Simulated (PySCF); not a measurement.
Gas-phase reaction: (CH3)2SiH2 + 2 C5H8 (cyclic) → Si + 4 C3H6 (propylene)

Computed with PySCF and rigid-rotor harmonic-oscillator thermochemistry at 1 bar. † marks an energy on the PBE0/def2-TZVP geometry and frequencies; other levels use their own. 6-31G* has spherical d functions here. Open shells (unrestricted): Si (multiplicity 3); the rest are closed-shell singlets. Spin-orbit splitting is ignored; it lowers the true energy and changes the entropy of Si. B3LYP is the form with VWN-RPA correlation.

PBE/def2-TZVP† gives ΔH°(298 K) = 541 kJ.

Task: What do ωB97X-V/def2-TZVP†, B3LYP/6-31G*, PBE/def2-SVP give?

Result: ωB97X-V/def2-TZVP†: 595 kJ; B3LYP/6-31G*: 501 kJ; PBE/def2-SVP: 562 kJ. For scale, ΔH°(298 K) is 541 kJ at this level, 567 kJ at ωB97M-V/def2-TZVP†, and runs from 398 to 682 kJ over the 18 levels computed.
